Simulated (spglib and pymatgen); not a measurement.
Space group P2₁/c (No. 14); a = 7.046 Å, b = 15.769 Å, c = 10.752 Å, α = γ = 90.00°, β = 91.27°

```json
[
 {"atom": "Ba", "site": "4e", "symmetry": "1", "x": "0.2709", "y": "0.7223", "z": "0.0518"},
 {"atom": "Ba", "site": "4e", "symmetry": "1", "x": "0.2724", "y": "0.0616", "z": "0.1724"},
 {"atom": "Eu", "site": "4e", "symmetry": "1", "x": "0.2145", "y": "0.3738", "z": "0.2154"},
 {"atom": "Cl", "site": "4e", "symmetry": "1", "x": "0.2911", "y": "0.1413", "z": "0.4642"},
 {"atom": "Cl", "site": "4e", "symmetry": "1", "x": "0.8583", "y": "0.4302", "z": "0.1235"},
 {"atom": "Cl", "site": "4e", "symmetry": "1", "x": "0.6959", "y": "0.0442", "z": "0.2906"},
 {"atom": "Cl", "site": "4e", "symmetry": "1", "x": "0.0025", "y": "0.8962", "z": "0.0699"},
 {"atom": "Cl", "site": "4e", "symmetry": "1", "x": "0.4924", "y": "0.2411", "z": "0.1936"},
 {"atom": "Cl", "site": "4e", "symmetry": "1", "x": "0.0036", "y": "0.7247", "z": "0.2959"},
 {"atom": "Cl", "site": "4e", "symmetry": "1", "x": "0.4915", "y": "0.3962", "z": "0.4175"}
]
```

**Question.** List the spots of the zero-order Laue zone for the beam along [010].

**Answer.** one of each Friedel pair, out to 0.57 1/Å (kinematic intensities, thin crystal, no double diffraction; above 0.5 % of the strongest):

```tsv
hkl	g (1/Å)	d (Å)	I (%)
002	0.186	5.375	21
1 0 -2	0.232	4.319	54
102	0.237	4.228	80
200	0.284	3.522	79
2 0 -2	0.336	2.976	1.9
202	0.343	2.916	15
004	0.372	2.687	4.0
1 0 -4	0.395	2.530	26
104	0.401	2.492	24
300	0.426	2.348	2.6
3 0 -2	0.461	2.169	15
2 0 -4	0.463	2.160	4.2
302	0.469	2.134	55
204	0.473	2.114	9.7
3 0 -4	0.559	1.788	14
400	0.568	1.761	100
```

Coordinates from mp-29550 of the Materials Project (computed, not measured). (spglib and pymatgen; tolerance 0.01 Å.)
